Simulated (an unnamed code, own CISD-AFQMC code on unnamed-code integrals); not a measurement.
H4N2Si, SMILES `N[Si]N` (lower singlet) (charge 0, multiplicity 1). This singlet lies 2.50 eV below the relaxed triplet at the level frozen-core CCSD(T)/cc-pVTZ // PBE0-D3(BJ)/def2-TZVP (unnamed code).

Cartesian coordinates (Å):
```xyz
7

N     -1.3065    -0.1561     0.0400
Si     0.0893    -0.7809     0.8189
N      1.3117     0.1101     0.0083
H     -1.3477     0.5417    -0.6881
H     -2.2218    -0.4863     0.2971
H      2.2807    -0.0286     0.2426
H      1.1943     0.8001    -0.7188
```
Charge 0, spin multiplicity 1.

Frozen-core correlation energies in cc-pVDZ at a geometry from PBE0-D3(BJ)/def2-TZVP, on an HF energy of -400.19223 Ha (<S^2> = 0.00). Wave-function levels are from the unnamed code, the walk from an own CISD-AFQMC code on the unnamed code integrals (time step 0.005/Ha, trial state from CCSD amplitudes, largest double 0.09).

```
level    correlation energy (mHa)
-------  ------------------------
MP2                        -428.0
CCSD                       -460.4
CCSD(T)                    -473.1
```

Question: What correlation energy does phaseless AFQMC give, and where does it lie among these levels?

Answer: -474.8 ± 0.4 mHa (one standard error). AFQMC minus each level: MP2 -46.7 mHa, CCSD -14.4 mHa, CCSD(T) -1.7 mHa.
